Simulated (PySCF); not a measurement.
Ge₂H₅, SMILES [GeH2][GeH3] (connectivity only; charge and spin as stated), charge +1, multiplicity 1.

Geometry: ωB97X-D3(BJ)/def2-TZVP. The multiplicity is an assumed one; other spin states were not compared. The isomer is the one that the SMILES or the coordinates give; other isomers of the formula were not compared.

Calculation: PBE0/def2-TZVPD run with PySCF.

Symmetry labels are those of the subgroup Cs that the program uses (full group Cs).

Computed valence orbital energies around the gap with their symmetry:
```
orbital  symmetry  energy (eV)
-------  --------  -----------
HOMO−7         A'       -39.07
HOMO−6         A"       -39.07
HOMO−5         A'       -22.14
HOMO−4         A'       -20.19
HOMO−3         A"       -16.08
HOMO−2         A'       -15.21
HOMO−1         A"       -15.01
HOMO           A'       -14.31
LUMO           A'        -9.14
LUMO+1         A'        -5.71
LUMO+2         A"        -4.77
LUMO+3         A'        -4.45
```
